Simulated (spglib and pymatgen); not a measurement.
Simulated powder pattern, Fe Kα, λ = 1.93735 Å (kinematic, ideal powder, no thermal factors, no anomalous dispersion; the 14 strongest lines at most, above 1 %, up to 2θ = 90°):

```
2θ (°)  I/Imax (%)
------  ----------
25.42          9.0
37.57          100
40.91           62
42.11           55
48.07           29
49.82           30
52.20           24
64.92           12
69.22           28
73.68           17
76.95          8.6
78.31           23
82.59           20
88.95           11
```

Pick the candidate that matches the pattern.
A. Y6MnBi2, P-62m (No. 189), a = b = 8.2835 Å, c = 4.4433 Å, α = β = 90.00°, γ = 120.00°
B. Dy6FeBi2, P-62m (No. 189), a = b = 8.3410 Å, c = 4.1889 Å, α = β = 90.00°, γ = 120.00°
C. Mn2BiO5, Pbam (No. 55), a = 7.5042 Å, b = 8.5581 Å, c = 5.7629 Å, α = β = γ = 90.00°
D. Dy6MnBi2, P-62m (No. 189), a = b = 8.2381 Å, c = 4.4034 Å, α = β = 90.00°, γ = 120.00°

D, Dy6MnBi2, P-62m (No. 189), a = b = 8.2381 Å, c = 4.4034 Å, α = β = 90.00°, γ = 120.00°

Other candidates: Dy6FeBi2, DFT-relaxed, Materials Project mp-1205871; Y6MnBi2, DFT-relaxed, Materials Project mp-1205904; Mn2BiO5, DFT-relaxed, Materials Project mp-504697.

The structure is the DFT-relaxed one (GGA, GGA+U or r2SCAN) of Materials Project entry mp-1207016. Worked out with spglib and pymatgen to 0.01 Å.
